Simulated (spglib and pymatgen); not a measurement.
BaSrI4 structure problem

```
CELL_PARAMETERS angstrom
     -4.11400     4.11400     8.20539
      4.11400    -4.11400     8.20539
      4.11400     4.11400    -8.20539
ATOMIC_POSITIONS crystal
  Ba 0.50000 0.50000 0.00000
  Ba 0.25000 0.75000 0.50000
  Sr 0.75000 0.25000 0.50000
  Sr 0.00000 0.00000 0.00000
  I  0.64002 0.62845 0.50701
  I  0.37845 0.37144 0.48843
  I  0.12144 0.13301 0.49299
  I  0.88301 0.89002 0.51157
  I  0.10998 0.62155 0.99299
  I  0.37155 0.87856 0.01157
  I  0.62856 0.11699 0.00701
  I  0.86699 0.35998 0.98843
```

### Question
Convert this structure to an XYZ file.

### Answer

```xyz
12
Lattice="-4.1140 4.1140 8.2054 4.1140 -4.1140 8.2054 4.1140 4.1140 -8.2054" Properties=species:S:1:pos:R:3 pbc="T T T"
Ba     0.0000     0.0000     8.2054
Ba     4.1140     0.0000     4.1027
Sr     0.0000     4.1140     4.1027
Sr     0.0000     0.0000     0.0000
I      2.0382     2.1334     6.2481
I      1.9806     2.0382     2.1454
I      2.0758     1.9806    -1.9573
I      2.1334     2.0758    10.3508
I      6.1898     1.9806    -2.1454
I      2.1334    -2.0382    10.1627
I     -2.0758     2.1334     6.0600
I      1.9806     6.1522     1.9573
```

Coordinates from mp-1178505 of the Materials Project (computed, not measured). (spglib and pymatgen; tolerance 0.01 Å.)
